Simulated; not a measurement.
System: AlF₂, charge -1, multiplicity 1. 
Geometry from a B3LYP-D3(BJ)/def2-TZVP optimisation:
```
Al
F 1 1.7400
F 1 1.7400 2 101.04
```
Charge -1, spin multiplicity 1.

Basis-set convergence of Hartree-Fock and CCSD(T) correlation energies (hartree) with the program. Cores are frozen in the correlated levels unless marked. Spin-orbit coupling is left out. Non-relativistic. This anion needs diffuse functions, which these sets lack.

The Hartree-Fock reference is unstable (checked in the largest basis), which strains HF and MP2. 

```json
[
 {"basis": "cc-pV(D+d)Z", "functions": "51", "E(HF)": "-440.95153", "E(corr, CCSD(T))": "-0.45819"},
 {"basis": "cc-pV(T+d)Z", "functions": "99", "E(HF)": "-441.03472", "E(corr, CCSD(T))": "-0.61343"},
 {"basis": "cc-pV(Q+d)Z", "functions": "174", "E(HF)": "___", "E(corr, CCSD(T))": "___"}
]
```

### Question
What belongs in the gaps?

### Answer

- cc-pV(Q+d)Z, E(HF): -441.06131
- cc-pV(Q+d)Z, E(corr, CCSD(T)): -0.66861
